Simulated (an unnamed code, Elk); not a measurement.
# How far do independent atoms describe Ti3Mo?, part 2 of 2

Structure refinements treat a crystal as free atoms side by side. For a made-up structure of Ti3Mo (cell and positions from a PBE relaxation) the runs below show what the calculated density changes in F(hkl).

Elk 11.2.3 (patched build); all-electron DFT.

So far: The starting structure; Ground state and structure factors; The highest occupied states alone.

The structure was built from a prototype and need not be the compound's stable phase.

## (4) Another functional

Level of this step: DFT, PBEsol, all-electron APW+lo, Dirac cores, scalar-relativistic bands, static density, no spin (Elk).

The difference from free atoms is small, so it is set against the change that PBEsol makes.

Contents of elk.in:

```
tasks
  0
  195

xctype
  22

spinpol
  .false.

rgkmax
  7.0

gmaxvr
  14.0

lmaxo
  7

lmaxapw
  8

swidth
  0.002

tshift
  .false.

ramdisk
  .false.

hmaxvr
  5.5

maxscl
  120

epspot
  1e-06

sppath
  './'

avec
  16.63597411590 0.00000000000 0.00000000000
  0.00000000000 2.94076210491 4.62554296221
  -0.00000000000 -2.94076210491 4.62554296221

atoms
  2
  'Mo.in'
  1
  0.5000000000 0.2786430594 0.2786430594   0.000000 0.000000 0.000000
  'Ti.in'
  3
  0.7360762615 0.7824803863 0.7824803863   0.000000 0.000000 0.000000
  0.2639237385 0.7824803863 0.7824803863   0.000000 0.000000 0.000000
  0.0000000000 0.1637961680 0.1637961680   0.000000 0.000000 0.000000

ngridk
  3 8 8
```

Started as:

```
$ OMP_NUM_THREADS=4 elk
```

Numbers of over 12 decimals in the logs are rounded to 6 here.

The log of the run:

```text
┌─────────────────────────┐
│ Elk code version 11.2.3 │
└─────────────────────────┘

All units are atomic (Hartree, Bohr, etc.)

┌─────────────────────────────────────────────────┐
│ Ground-state run starting from atomic densities │
└─────────────────────────────────────────────────┘

Lattice vectors :
   16.63597412       0.000000000       0.000000000
   0.000000000       2.940762105       4.625542962
  -0.000000000      -2.940762105       4.625542962

Reciprocal lattice vectors :
  0.3776866484      -0.000000000       0.000000000
[...]
valence                     :    50.00000000
 interstitial                :    6.848609691
 muffin-tins (core leakage)
  species : 1 (Mo)
[...]
species : 2 (Ti)
[...]
atom 2                    :    20.27821527     ( -0.2180462015E-06)
   atom 3                    :    20.17767769     ( -0.2180533585E-06)
 total in muffin-tins        :    101.1513903
 total calculated charge     :    108.0001803
 total charge                :    108.0000000
 error                       :   0.1803466359E-03

┌──────────────────────────────┐
│ Self-consistent loop stopped │
└──────────────────────────────┘

Wrote STATE.OUT
[key lines of the parts left out:]
total energy                :     -6606.0380703895
```

Against the first run R = 0.01 %; the largest change is -0.034 at 020.

## (5) Basis size

The basis and the expansions that go with it are enlarged, to see whether the differences are converged.

Edit elk.in of step 4 so:

```diff
@@ -5,3 +5,3 @@
 xctype
-  22
+  20
 
@@ -11,12 +11,12 @@
 rgkmax
-  7.0
+  8.5
 
 gmaxvr
-  14.0
+  18.0
 
 lmaxo
-  7
+  9
 
 lmaxapw
-  8
+  10
```

Started as:

```
$ OMP_NUM_THREADS=4 elk
```

The log of the run:

```text
┌─────────────────────────┐
│ Elk code version 11.2.3 │
└─────────────────────────┘

All units are atomic (Hartree, Bohr, etc.)

┌─────────────────────────────────────────────────┐
│ Ground-state run starting from atomic densities │
└─────────────────────────────────────────────────┘

Lattice vectors :
   16.63597412       0.000000000       0.000000000
   0.000000000       2.940762105       4.625542962
  -0.000000000      -2.940762105       4.625542962

Reciprocal lattice vectors :
  0.3776866484      -0.000000000       0.000000000
[...]
valence                     :    50.00000000
 interstitial                :    6.813408171
 muffin-tins (core leakage)
  species : 1 (Mo)
[...]
species : 2 (Ti)
[...]
atom 2                    :    20.28611081     ( -0.2180640255E-06)
   atom 3                    :    20.18617250     ( -0.2180710865E-06)
 total in muffin-tins        :    101.1865918
 total calculated charge     :    107.9999805
 total charge                :    108.0000000
 error                       :   0.1951108987E-04

┌──────────────────────────────┐
│ Self-consistent loop stopped │
└──────────────────────────────┘

Wrote STATE.OUT
[key lines of the parts left out:]
total energy                :     -6611.0465078761
```

Against the first run R = 0.01 %; the largest change is +0.011 at 400.

## (6) A coarser k-mesh

About half the k-points along each axis test the sampling.

Edit elk.in of step 5 so:

```diff
@@ -11,12 +11,12 @@
 rgkmax
-  8.5
+  7.0
 
 gmaxvr
-  18.0
+  14.0
 
 lmaxo
-  9
+  7
 
 lmaxapw
-  10
+  8
 
@@ -60,2 +60,2 @@
 ngridk
-  3 8 8
+  2 4 4
```

Started as:

```
$ OMP_NUM_THREADS=4 elk
```

The log of the run:

```text
┌─────────────────────────┐
│ Elk code version 11.2.3 │
└─────────────────────────┘

All units are atomic (Hartree, Bohr, etc.)

┌─────────────────────────────────────────────────┐
│ Ground-state run starting from atomic densities │
└─────────────────────────────────────────────────┘

Lattice vectors :
   16.63597412       0.000000000       0.000000000
   0.000000000       2.940762105       4.625542962
  -0.000000000      -2.940762105       4.625542962

Reciprocal lattice vectors :
  0.3776866484      -0.000000000       0.000000000
[...]
valence                     :    50.00000000
 interstitial                :    6.843385161
 muffin-tins (core leakage)
  species : 1 (Mo)
[...]
species : 2 (Ti)
[...]
atom 2                    :    20.27893674     ( -0.2180640877E-06)
   atom 3                    :    20.17894502     ( -0.2180708574E-06)
 total in muffin-tins        :    101.1566148
 total calculated charge     :    108.0003709
 total charge                :    108.0000000
 error                       :   0.3709379279E-03

┌──────────────────────────────┐
│ Self-consistent loop stopped │
└──────────────────────────────┘

Wrote STATE.OUT
[key lines of the parts left out:]
total energy                :     -6611.0343989736
```

Against the first run R = 0.02 %; the largest change is +0.047 at 400.

## (7) Settings against the effect

```
                              run  R against the first run (%)  R against neutral atoms, low angle (%)
                    PBE, rgkmax 7                         0.00                                    0.81
                           PBEsol                         0.01                                    0.84
rgkmax 8.5 with larger expansions                         0.01                                    0.80
                     k-mesh 2×4×4                         0.02                                    0.81
```

## (8) Outcome

* R against neutral atoms, sin θ/λ < 0.3 Å⁻¹: 0.81 %
* R against neutral atoms, 0.3 to 0.73 Å⁻¹: 0.30 %

**Reading.** Independent neutral atoms miss the calculated amplitudes by R = 0.81 % below 0.3 Å⁻¹ and 0.30 % from there to 0.73 Å⁻¹; by shells, 0.58 % below 0.15 Å⁻¹ (2 forms), 0.82 % 0.15 to 0.3 (12 forms), 0.41 % 0.3 to 0.45 (30 forms), 0.27 % above 0.45 (105 forms). Bonding, aspherical density and the tables' own atoms all enter these figures, and the runs don't part them. The largest change of an amplitude is -0.88 electrons, at 400. R counts amplitudes alone; phases shift too. The window's part falls from 18.0 electrons at the origin to at most 0.41 between 0.45 and 0.73 Å⁻¹. Below 0.3 Å⁻¹ the changes that finished (PBEsol, rgkmax 8.5 with larger expansions and k-mesh 2×4×4) move F by R = 0.03 % at most, against the 0.81 % that separates it from free atoms. These runs have no spin, though d or f shells may be open. Part of the difference isn't bonding: the tables are fits to free atoms and ions calculated by other methods than this functional. Thermal motion, anomalous dispersion and extinction are left out.

[Logs are printed without paths, hosts, clocks, repeated set-up lines and the standing remarks that a program may print on its own settings, such as how far it seeks lower states.]

[Hosts, paths, dates, database ids (printed as entryN), source tags and the programs' standing remarks are cut or masked in the printed files.]
